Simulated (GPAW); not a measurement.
## FeCl: which magnetic order is lowest

Wanted: the moments of FeCl and the energy of each order that was tried.

Program: GPAW 26.7.0. Level of theory: PBE with U = 4.5 eV on Fe d; plane waves with GPAW's PAW setups, scalar-relativistic. Results are calculated unless marked as measured.

## 1. Set-up

It takes space group F-43m (No. 216, cubic). The conventional cell has a = 5.530 Å, b = 5.530 Å, c = 5.530 Å, α = 90.00°, β = 90.00°, γ = 90.00°. Fe has 4 Cl at 2.39 Å nearest. Nearest to Cl lie 4 Fe at 2.39 Å. invented: CuI (F-43m) with Cl for I, Fe for Cu. Farther neighbours and most contacts between anions are not listed.

Coordinates:

```cif
data_structure
_symmetry_space_group_name_H-M 'P 1'
_symmetry_Int_Tables_number 1
_cell_length_a 3.9104
_cell_length_b 3.9104
_cell_length_c 3.9104
_cell_angle_alpha 60.000
_cell_angle_beta 60.000
_cell_angle_gamma 60.000
_cell_volume 42.28
loop_
_atom_site_label
_atom_site_type_symbol
_atom_site_fract_x
_atom_site_fract_y
_atom_site_fract_z
_atom_site_occupancy
Fe1 Fe 0.25000 0.25000 0.25000 1
Cl2 Cl 0.00000 0.00000 0.00000 1
```

The cell is a made-up one and need not be a known phase.

## 2. Run 1 (ferro +)

Parallel moments need no larger cell; this start tests for a ferromagnetic state only. A Hubbard U of customary size acts on the open shell; it was not fitted to this crystal.

File order1.py:

```python
import json
import numpy as np
from ase import Atoms
from ase.parallel import paropen, parprint
from gpaw import GPAW

atoms = Atoms(['Fe', 'Cl'],
    cell=[[0.0, 2.765063, 2.765063],
         [2.765063, 0.0, 2.765063],
         [2.765063, 2.765063, 0.0]],
    scaled_positions=[[0.25, 0.25, 0.25],
         [0.0, 0.0, 0.0]],
    pbc=True,
    magmoms=[4.0, 0.0])
atoms.calc = GPAW(mode={'name': 'pw', 'ecut': 550},
    xc='PBE',
    kpts={'size': (6, 6, 6), 'gamma': True},
    occupations={'name': 'fermi-dirac', 'width': 0.02},
    convergence={'density': 1e-05, 'energy': 1e-05},
    maxiter=200,
    setups={'Fe': ':d,4.5'},
    symmetry={'tolerance': 1e-4},
    txt='order1.txt')
e = atoms.get_potential_energy(force_consistent=True)
res = {'free_energy': e, 'energy_sigma0': atoms.get_potential_energy(), 'fermi_energy': atoms.calc.get_fermi_level()}
res['moments'] = atoms.get_magnetic_moments().tolist()
res['total'] = atoms.get_magnetic_moment()
parprint('site moments (muB):', np.round(res['moments'], 3))
parprint(f"total moment: {res['total']:.3f} muB")
parprint(f'free energy: {e:.6f} eV')
atoms.calc.write('order1.gpw')
n = atoms.calc.get_pseudo_density()
up, down = (atoms.calc.get_pseudo_density(spin=i) for i in (0, 1))
np.savez('grids.npz', density=n, spin=up - down)
with paropen('results.json', 'w') as f:
    json.dump(res, f)
```

Run with:

```sh
OMP_NUM_THREADS=1 python3 order1.py > order1.log
```

The runs that follow: order 2, typed as antiferro q=(0,1/2,1/2) +-; start 3: antiferro q=(0,0,1/2) +-; run 4 (no spin polarisation); ranking. Settings of the main run: cutoff 550 eV, 6×3×6 k-mesh, fermi-dirac occupations, smearing width 0.02 eV, mesh matched on, collinear spin, starting moments 4 -4 0 0 μB.

**Question.** What will these runs give for the largest site moment?

Opposed moments of equal size cancel, so the cell has no net moment. Symmetry leaves 2 kinds of site among the 4 atoms, and equivalent atoms carry values of equal size. The lowest state found is antiferromagnetic, reached from the start antiferro q=(0,1/2,1/2) +-, with moments up to 2.67 μB.

```
lowest state found                      : antiferromagnetic (started as antiferro q=(0,1/2,1/2) +-)
largest site moment                     : 2.67 μB
next state                              : antiferromagnetic, 6.48 meV a seeded atom higher
run without spin seeds, over the lowest : 4121 meV a seeded atom
```

The next state costs 6.5 meV a seeded atom. Under a U a spinless open shell is left with part-filled orbitals, which the U penalises, so its energy is no clean measure of what the moments gain. Only 4 starts are shown; other collinear patterns, canted and longer-period orders are not. Under a U a part-filled d shell can order its orbitals; no such lower state was searched for, and the cell's symmetry can forbid it.

Measured cost of this study's runs, whether or not they are used above (GPAW, PBE+U, FeCl, cutoff 550 eV), all on 1 thread of Intel Xeon 6975P-C (Granite Rapids), shared host:

| run | atoms | k-mesh | runs | wall time |
| --- | --- | --- | --- | --- |
| whole script | 2 | 6×6×6 | 2 | 5.9 to 15 s each |
| whole script | 4 | 6×3×6 | 1 | 2.6 min |
| whole script | 4 | 6×6×3 | 1 | 85 s |
| whole script | 4 | 8×4×8 | 1 | 14 min |
| force theorem on a stored density | 4 | 8×4×8 | 1 | 26 s |

Each time is that of one step. Some steps read the files of earlier runs, which need not all be listed here.

[Logs and program files are shortened in this print: banners, set-up blocks, solver, clock and traceback lines can be left out without a mark of their own.]

[Logs are printed without paths, hosts, clocks, repeated set-up lines and the standing remarks that a program may print on its own settings, such as how far it seeks lower states.]

[Hosts, paths, dates, database ids (printed as entryN), source tags and the programs' standing remarks are cut or masked in the printed files.]

[Where a cell is said to come from a database of computed structures, the database is the Materials Project.]
